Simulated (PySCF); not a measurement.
Gas-phase reaction: 4 SiCl2F2 = 2 SiCl3F + Cl2 + 2 SiF3

Method: PySCF energies plus ideal-gas RRHO corrections (1 bar). † marks an energy on the PBE0/def2-TZVP geometry and frequencies; other levels use their own. CCSD(T) freezes the core. 6-31G* has spherical d functions here. Open shells (unrestricted): SiF3 (multiplicity 2); the rest are closed-shell singlets. B3LYP is the form with VWN-RPA correlation. CCSD(T) isn't extrapolated to the basis-set limit.

```
level               ΔH°(298 K), kJ
------------------  --------------
B3LYP/def2-TZVP†        (withheld)
CCSD(T)/def2-SVP†              745
HF/6-31G*               (withheld)
HF/def2-TZVP†                  683
M06-2X/def2-TZVP†              729
PBE/def2-TZVP†          (withheld)
PBE0/def2-TZVP                 713
r2SCAN/def2-TZVP†              723
LDA/def2-TZVP†          (withheld)
ωB97M-V/def2-TZVP†             758
ωB97X-V/def2-TZVP†             751
```

**Question.** Complete the blanks.

**Answer.** 
- B3LYP/def2-TZVP†, ΔH°(298 K), kJ: 699
- HF/6-31G*, ΔH°(298 K), kJ: 714
- PBE/def2-TZVP†, ΔH°(298 K), kJ: 681
- LDA/def2-TZVP†, ΔH°(298 K), kJ: 743
